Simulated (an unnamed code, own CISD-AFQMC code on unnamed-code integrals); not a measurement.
Cl2Si, SMILES `Cl[Si]Cl` (lower singlet) (charge 0, multiplicity 1). This singlet lies 2.33 eV below the relaxed triplet at the level composite: frozen-core CCSD(T) with HF/cc-pVQZ and the correlation energy extrapolated as X^-3 from cc-pVTZ and cc-pVQZ, plus CCSDT(Q) minus CCSD(T) in cc-pVDZ // PBE0-D3(BJ)/def2-TZVP (unnamed code).

Z-matrix (Å, degrees):
```
Si
Cl 1 2.0774
Cl 1 2.0774 2 101.32
```
Charge 0, multiplicity 1.

Frozen-core correlation energies in cc-pVDZ at a geometry from PBE0-D3(BJ)/def2-TZVP, on an HF energy of -1208.00668 Ha (<S^2> = 0.00, restricted and unstable towards unrestricted orbitals). Wave-function levels are from the unnamed code, the walk from an own CISD-AFQMC code on the unnamed code integrals (time step 0.005/Ha, trial state from CCSD amplitudes, largest double 0.09).

```csv
level,correlation energy (mHa)
MP2,-344.1
CCSD,-377.5
CCSD(T),-387.6
CCSDT(Q),-389.4
```

Problem. What correlation energy does phaseless AFQMC give, and where does it lie among these levels?

Solution. -390.7 ± 0.4 mHa (one standard error). AFQMC minus each level: MP2 -46.6 mHa, CCSD -13.1 mHa, CCSD(T) -3.1 mHa, CCSDT(Q) -1.2 mHa.
